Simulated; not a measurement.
Someone proposes this structure and relaxes it. [Ga(Me)2Cl]+, start shape: pyramidal, angles summing to 284°.

```xyz
10

Ga     0.6038     0.0008     1.0962
C     -0.2621    -1.4992     0.0139
H      0.5032    -2.0276    -0.5613
H     -1.0233    -1.1279    -0.6738
H     -0.7216    -2.2217     0.6939
C     -0.2621     1.5007     0.0139
H      0.3156     1.6779    -0.8975
H     -0.2505     2.4256     0.5970
H     -1.2921     1.2708    -0.2628
Cl     2.3892     0.0008    -0.0194
```
Charge +1, spin multiplicity 2.

Method: PBE0/def2-TZVP, unrestricted.

After 30 energy evaluations the energy has fallen by 43.7 kcal/mol and the intended bonds are there, in a shape that is planar with angles of 105°, 108° and 148°. The end point (Cs): minimum.

Final distances Ga1–C2 1.947 Å, Ga1–C6 2.247 Å, Ga1–Cl10 2.073 Å; angles at Ga1 105, 108, 148°.

At the end point <S²> = 0.76. Bonds are judged by distance (1.2 times the sum of covalent radii, 1.32 for bridging hydrogen, 1.5 where pieces are held stiffly; atoms across a flat four-ring of two O, N, S or halogen bridges, and doubly bridged s-block atoms, are not joined).

The first relaxation and Hessian took roughly 19 core-minutes.
